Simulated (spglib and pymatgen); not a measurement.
**Al2(Ni7B2)3 structure problem**

Space group Fm-3m (No. 225); a = b = c = 10.354 Å, α = β = γ = 90.00°

```csv
atom,site,symmetry,x,y,z
Al,8c,-43m,0.2500,0.2500,0.2500
Ni,32f,.3m,0.3825,0.3825,0.3825
Ni,48h,m.m2,0.0000,0.1691,0.1691
Ni,4a,m-3m,0.0000,0.0000,0.0000
B,24e,4m.m,0.0000,0.0000,0.2731
```

Primitive lattice vectors (Å):
```
0.0000  5.1771  5.1771
5.1771  0.0000  5.1771
5.1771  5.1771  0.0000
```

Q: Give the reciprocal lattice vectors (with 2π) and the volume of the Brillouin zone.

A: rows in 1/Å:
```
-0.6068   0.6068   0.6068
 0.6068  -0.6068   0.6068
 0.6068   0.6068  -0.6068
```

Zone volume 0.8938 Å⁻³.

Q: How many irreducible k-points remain of a Γ-centred 8×8×8 mesh, with time reversal?

A: 29 of 512.

Q: Which high-symmetry points and path would a band plot use?

A: Several could match; the one computed here: the path of Hinuma et al. (seekpath, lattice type cF2): Γ–X, X–U, K–Γ, Γ–L, L–W, W–X.

| point | k1 | k2 | k3 |
|---|---|---|---|
| Γ | 0.0000 | 0.0000 | 0.0000 |
| X | 0.5000 | 0.0000 | 0.5000 |
| U | 0.6250 | 0.2500 | 0.6250 |
| K | 0.3750 | 0.3750 | 0.7500 |
| L | 0.5000 | 0.5000 | 0.5000 |
| W | 0.5000 | 0.2500 | 0.7500 |

The structure is the DFT-relaxed one (GGA, GGA+U or r2SCAN) of Materials Project entry mp-1214897. By spglib and pymatgen, symprec 0.01 Å.
